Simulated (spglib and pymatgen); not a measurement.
**C: one structure**

An unreduced description of a crystal follows.

```cif
data_C4
_chemical_formula_sum 'C4'
_space_group_name_H-M_alt 'P 1'
_space_group_IT_number 1
_cell_length_a 7.03614
_cell_length_b 7.45032
_cell_length_c 2.45185
_cell_angle_alpha 80.548
_cell_angle_beta 90.000
_cell_angle_gamma 19.194
loop_
_space_group_symop_operation_xyz
  'x, y, z'
loop_
_atom_site_label
_atom_site_type_symbol
_atom_site_fract_x
_atom_site_fract_y
_atom_site_fract_z
_atom_site_occupancy
C1 C 0.44260 0.85751 0.50548 1
C2 C 0.76488 0.02379 0.17292 1
C3 C 0.77632 0.52379 0.17292 1
C4 C 0.43116 0.35751 0.50548 1
```

Question: What is the symmetry of this crystal? Give space group, standard cell and sites.

Answer: Orthorhombic, point group mmm, Pearson symbol oS8; the primitive cell holds 4 atoms. Sites, in one of the equivalent choices of origin:

Space group Cmme (No. 67); a = 2.4495 Å, b = 4.2481 Å, c = 7.0361 Å, α = β = γ = 90.00°

```json
[
 {"atom": "C", "site": "8m", "symmetry": "m..", "x": "0.0000", "y": "0.5831", "z": "0.2443"}
]
```

The structure is the DFT-relaxed one (GGA, GGA+U or r2SCAN) of Materials Project entry mp-568286. Worked out with spglib and pymatgen to 0.01 Å.
